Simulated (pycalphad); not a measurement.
Source of the numbers: pycalphad with the COST 507 light-alloy database (1999); pressure 1 atm. No gas phase is included, though pure Al would boil below 3050 K. These are 1990s assessments: newer ones move some temperatures and phases. Amounts are mole fractions of atoms. Kinetics are ignored, which matters at the lower temperatures.

Task: Give the equilibrium state of Ta-2.41Al (at.%) at 1200 K.

Result: 
```
T = 1200.00 K, P = 101325 Pa, N = 1 mol of atoms
G = -71434 J/mol, H = 23002 J/mol, S = 78.70 J/(mol K)  (SER reference)
chemical potentials (J/mol): Ta -70160, Al -123055
phase             fraction      x(Ta)      x(Al)
BCC_A2              0.9927     0.9777     0.0223
SIGMA               0.0073     0.7325     0.2675
```

Task: Give the equilibrium state of Ta-2.41Al (at.%) at 3050 K.

Result: 
```
T = 3050.00 K, P = 101325 Pa, N = 1 mol of atoms
G = -247313 J/mol, H = 85146 J/mol, S = 109.00 J/(mol K)  (SER reference)
chemical potentials (J/mol): Ta -245978, Al -301369
phase             fraction      x(Ta)      x(Al)
BCC_A2              0.9337     0.9832     0.0168
LIQUID              0.0663     0.8730     0.1270
```

Database names, with the compositions (at.%) that they take in these runs: SIGMA: Ta 73 Al 27. BCC_A2 is bcc.
